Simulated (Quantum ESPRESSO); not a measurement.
Sensitivity of a calculation on a (100) slab of TaN (cut from a parent of space group no. 225; 8 atoms in the cell) to its settings

```yaml
crystal:
  lattice:
    - [3.16419, 0.00000, 0.00000]
    - [-3.16419, 3.16419, 0.00000]
    - [0.00000, 0.00000, 16.63390]
  atoms:
    - { symbol: N, position: [0.00000, 0.00000, 0.43353] }
    - { symbol: N, position: [0.00000, 0.50000, 0.30059] }
    - { symbol: N, position: [0.00000, 0.00000, 0.69941] }
    - { symbol: N, position: [0.00000, 0.50000, 0.56647] }
    - { symbol: Ta, position: [0.00000, 0.00000, 0.30059] }
    - { symbol: Ta, position: [0.00000, 0.50000, 0.43353] }
    - { symbol: Ta, position: [0.00000, 0.00000, 0.56647] }
    - { symbol: Ta, position: [0.00000, 0.50000, 0.69941] }
```

Base run A: PBE, SSSP 1.1.2 efficiency (PBE) pseudopotentials in Quantum ESPRESSO, self-consistent single point.

Its settings: ecutwfc = 45 Ry; ecutrho = 360 Ry; occupations = smearing; smearing = fd; degauss = 0.0073499 Ry; potentials = {N: N.pbe-n-radius_5.UPF, Ta: Ta_pbe_v1.uspp.F.UPF}; K_POINTS = automatic 12 12 1 0 0 0; conv_thr = 1e-10 Ry; mixing_beta = 0.2.

The starting cell comes from a database of computed structures (which also holds hypothetical and non-ambient phases and stackings), without a prior relaxation at this level. The slab is cut from that crystal, and its faces are unrelaxed. Its lattice was rescaled in the plane by a random factor within 2.5 % of one. Spin polarisation is off. In the base run, forces exceed 1 eV/Å.

ΔF is the free energy per atom less that of run A. 

| run | force_symmorphic, use_all_frac | ΔF (meV/atom) | largest force (eV/Å) |
|---|---|---|---|
| A | default, default | 0.00 | 2.270 |
| B | true, default | 0.00 | 2.270 |
| C | default, true | 0.00 | 2.270 |

Run B against A: The free energy stays essentially unchanged (within 1 meV/atom) and the largest force stays at 2.270 eV/Å.
